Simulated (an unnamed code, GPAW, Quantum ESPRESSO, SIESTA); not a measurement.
# Code comparison for NaMg6Cd (P1, 8 atoms in the cell)

Self-consistent single point, at a second geometry (lattice scaled by 0.98). First geometry:

```
NaMg6Cd
1.0
    5.24289     0.00000     0.00000
    0.00000     3.22922     5.55255
    0.00000    -3.22922     5.55255
Na Mg Cd
1 6 1
Cartesian
  0.05899   0.01524   9.17984
  0.12978  -1.54106   6.61308
 -0.08537   1.69974   6.47147
  0.01378  -0.17075   3.70127
  2.64960  -1.52347   4.71438
  2.57545   1.45258   4.68437
  2.60234   0.05189   1.73971
  2.54121   0.01583   7.31628
```

Shared settings, as the unnamed code writes them: kpoints.mp_grid.grid = 3 3 3; scf.occupations.method = gaussian; scf.occupations.width = 0.2 eV. Potentials and cutoffs stand in the table.

```json
[
 {"code": "GPAW", "model": "PBEsol, GPAW PAW datasets PBEsol (made by gpaw-setup)", "ΔF from the first geometry (meV/atom)": "5.4", "pressure (GPa)": "1.76", "largest force (eV/Å)": "0.624", "cutoff": "850 eV"},
 {"code": "SIESTA", "model": "GGA PBEsol, numerical atomic orbitals DZP, PseudoDojo PBEsol standard norm-conserving potentials (rewritten from UPF to PSML)", "ΔF from the first geometry (meV/atom)": "10.8", "pressure (GPa)": "2.80", "largest force (eV/Å)": "0.952", "cutoff": "grid 350 Ry"},
 {"code": "unnamed code", "model": "PBEsol, PAW files made with PBE", "ΔF from the first geometry (meV/atom)": "5.8", "pressure (GPa)": "1.80", "largest force (eV/Å)": "0.626", "cutoff": "default"},
 {"code": "Quantum ESPRESSO", "model": "PBEsol, GBRV 1.5 ultrasoft (PBESOL) pseudopotentials", "ΔF from the first geometry (meV/atom)": "5.9", "pressure (GPa)": "1.76", "largest force (eV/Å)": "0.628", "cutoff": "40 Ry"}
]
```

Size of the force on each atom (eV/Å): Sizes of forces hide their directions.

```csv
code,Na1,Mg2,Mg3,Mg4,Mg5,Mg6,Mg7,Cd8
GPAW,0.427,0.624,0.215,0.515,0.601,0.602,0.464,0.516
SIESTA,0.525,0.897,0.405,0.697,0.952,0.918,0.679,0.850
unnamed code,0.427,0.626,0.214,0.514,0.602,0.603,0.462,0.522
Quantum ESPRESSO,0.429,0.628,0.212,0.515,0.603,0.604,0.464,0.523
```

The spread over the programs that give each value: ΔF from the first geometry within 5.4 meV/atom; pressure within 1.04 GPa; largest force within 0.328 eV/Å.

SIESTA uses small atom-centred bases, whose incompleteness enters pressures, forces and empty levels differently from a plane-wave cutoff. The unnamed code's pressure is given at a fixed set of plane waves, as the other plane-wave codes print theirs. In the pressure, SIESTA (by 1.04) lies more than 1 GPa from the median of the plane-wave programs. In the force vectors, SIESTA (by 0.355) lies more than 0.08 eV/Å from the median of the plane-wave programs.

The shared mesh is coarse (it stands for a supercell whose shortest vector is 15 Å), so the values are not converged in it.

The starting cell comes from a database of computed structures (which also holds hypothetical and non-ambient phases and stackings), without a prior relaxation at this level. Its atoms were displaced at random from the sites of space group no. 38. For this run, on top of that: lattice scaled by 0.98.

Left out of this page: CP2K (unsound by tests on forces, stress, charge or solver warnings); FLEUR (not drawn, or without a comparable value).

Keys are those of the unnamed code.
